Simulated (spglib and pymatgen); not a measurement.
Simulated powder pattern, Co Kα, λ = 1.79026 Å (kinematic, ideal powder, no thermal factors, no anomalous dispersion; the 14 strongest lines at most, above 1 %, up to 2θ = 90°):

```json
[
 {"2θ (°)": "16.47", "I/Imax (%)": "100"},
 {"2θ (°)": "23.00", "I/Imax (%)": "56"},
 {"2θ (°)": "28.72", "I/Imax (%)": "21"},
 {"2θ (°)": "33.28", "I/Imax (%)": "93"},
 {"2θ (°)": "36.37", "I/Imax (%)": "70"},
 {"2θ (°)": "43.69", "I/Imax (%)": "23"},
 {"2θ (°)": "47.59", "I/Imax (%)": "33"},
 {"2θ (°)": "53.67", "I/Imax (%)": "19"},
 {"2θ (°)": "56.01", "I/Imax (%)": "44"},
 {"2θ (°)": "59.48", "I/Imax (%)": "14"},
 {"2θ (°)": "60.67", "I/Imax (%)": "14"},
 {"2θ (°)": "61.51", "I/Imax (%)": "23"},
 {"2θ (°)": "71.76", "I/Imax (%)": "16"},
 {"2θ (°)": "84.40", "I/Imax (%)": "15"}
]
```

Problem. Which structure gives this pattern?
A) LaPO4, P6₂22 (No. 180), a = b = 7.2181 Å, c = 6.4553 Å, α = β = 90.00°, γ = 120.00°
B) BPO4, P3₁21 (No. 152), a = b = 4.4610 Å, c = 9.9120 Å, α = β = 90.00°, γ = 120.00°
C) AlPO4, P3₁21 (No. 152), a = b = 4.9422 Å, c = 10.9555 Å, α = β = 90.00°, γ = 120.00°
D) GaPO4, P3₁21 (No. 152), a = b = 4.8963 Å, c = 11.0897 Å, α = β = 90.00°, γ = 120.00°

Solution. A, LaPO4, P6₂22 (No. 180), a = b = 7.2181 Å, c = 6.4553 Å, α = β = 90.00°, γ = 120.00°

Other candidates: GaPO4, DFT-relaxed, Materials Project mp-4122; AlPO4, DFT-relaxed, Materials Project mp-5331; BPO4, DFT-relaxed, Materials Project mp-11653.

Coordinates from mp-8133 of the Materials Project (computed, not measured). Analysis: spglib and pymatgen, 0.01 Å.
